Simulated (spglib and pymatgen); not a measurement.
# DyH$_{3}$O$_{3}$ in P6₃/m

```cif
data_H6Dy2O6
_chemical_formula_sum 'Dy2 H6 O6'
_space_group_name_H-M_alt 'P63/m'
_space_group_IT_number 176
_space_group_name_Hall '-P 6c'
_cell_length_a 6.25105
_cell_length_b 6.25105
_cell_length_c 3.52069
_cell_angle_alpha 90.000
_cell_angle_beta 90.000
_cell_angle_gamma 120.000
loop_
_atom_site_label
_atom_site_type_symbol
_atom_site_symmetry_multiplicity
_atom_site_Wyckoff_symbol
_atom_site_fract_x
_atom_site_fract_y
_atom_site_fract_z
_atom_site_occupancy
Dy1 Dy 2 c 0.33333 0.66667 0.25000 1
H1 H 6 h 0.27661 0.13589 0.25000 1
O1 O 6 h 0.39490 0.31059 0.25000 1
```

### Question
Which tensor components does the point group allow?

### Answer
Point group: 6/m
Centre of inversion: yes
Chiral (Sohncke) group: no
Spontaneous polarisation: forbidden
Dielectric tensor: 2 independent; non-zero ε11, ε22, ε33
Piezoelectric tensor: all zero
Elastic tensor: 5 independent; non-zero C11, C12, C13, C22, C23, C33, C44, C55, C66

(Cartesian frame: a along x, b in the xy plane; Voigt indices.)

The structure is the DFT-relaxed one (GGA, GGA+U or r2SCAN) of Materials Project entry mp-24074. Worked out with spglib and pymatgen to 0.01 Å.
